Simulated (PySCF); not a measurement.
Bonds broken one at a time in the series Al NH2-H. Gas-phase values, no solvent. Strings in code marks are SMILES.

All values below come from TPSSh-D3(BJ)/def2-TZVP // B3LYP-D3(BJ)/def2-TZVP run with PySCF. 

| species | highest occupied spin orbital (eV) | dipole moment (D) |
|---|---|---|
| radical fragment (`[NH2]`) | -7.83 | 1.92 |
| radical fragment (`[NH2][Al][NH2]`) | -4.97 | 0.87 |
| whole molecule (`[NH2][AlH][NH2]`) | – | 1.25 |
| radical fragment (`[NH2][AlH]`) | -5.04 | ___ |
| whole molecule (`[AlH2][NH2]`) | – | 1.31 |
| radical fragment (`[AlH2]`) | ___ | 0.42 |

### Question
Fill in the missing entries.

### Answer

- radical fragment (`[NH2][AlH]`), dipole moment (D): 1.23
- radical fragment (`[AlH2]`), highest occupied spin orbital (eV): -5.17
